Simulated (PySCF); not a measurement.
All values below come from TPSSh-D3(BJ)/def2-TZVP // PBE-D3(BJ)/def2-SVP run with PySCF. Isolated molecules, 0 K electronic values unless said otherwise. One relaxed conformer stands for a flexible species; it need not be the lowest. 

Reference species: [Zr(OCH3)(SH)3] (neutral, multiplicity 1).

```json
{
 "LUMO": "-2.25 eV",
 "coordination_number": "4",
 "charge on the central atom (Mulliken)": "1.25 e"
}
```

Changed species: [Zr(OCH3)3(SH)] (1 of 4 OCH3 replaced by SH; the reference has 3 of 4 OCH3 replaced by SH).

Predict the effect on the LUMO, coordination number and charge on the central atom (Mulliken).

the LUMO rises by 1.41 eV, to -0.84 eV; the coordination number is nearly the same; the charge on the central atom (Mulliken) goes up by 0.36 e, to 1.61 e.
